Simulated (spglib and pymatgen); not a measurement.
The cell below is in an arbitrary setting: basis, origin, orientation and order of atoms are not standard.

```
Sc3Si3Ni
1.0
    2.60279    -0.47373     2.97439
    5.45392    -5.43840   -10.96618
   -0.44433     5.06045    -1.46894
Ni Sc Si
2 6 6
Direct
  0.12230   0.70645   0.99804
  0.82364   0.89679   0.02004
  0.37822   0.68091   0.56096
  0.50304   0.07504   0.02234
  0.56772   0.92233   0.45712
  0.95227   0.38089   0.30910
  0.99367   0.22235   0.70898
  0.44290   0.52820   0.99574
  0.79406   0.75635   0.24176
  0.66695   0.37758   0.74508
  0.75100   0.53887   0.59060
  0.27899   0.22566   0.27300
  0.19494   0.06437   0.42748
  0.15188   0.84689   0.77632
```

Q: Find the space group, the conventional cell and the occupied Wyckoff positions.

A: Monoclinic, point group 2/m, Pearson symbol mS28; the primitive cell holds 14 atoms. Sites, in one of the equivalent choices of origin:

Space group C2/m (No. 12); a = 9.798 Å, b = 3.981 Å, c = 12.796 Å, α = γ = 90.00°, β = 110.31°

```
atom  site  symmetry       x       y       z
----  ----  --------  ------  ------  ------
Sc      4i         m  0.4000  0.0000  0.0793
Sc      4i         m  0.0260  0.5000  0.3793
Sc      4i         m  0.2433  0.5000  0.2266
Si      4i         m  0.0408  0.0000  0.2372
Si      4i         m  0.1336  0.0000  0.5453
Si      4i         m  0.1180  0.0000  0.0760
Ni      4i         m  0.2445  0.0000  0.4048
```

Coordinates from mp-8392 of the Materials Project (computed, not measured). (spglib and pymatgen; tolerance 0.01 Å.)
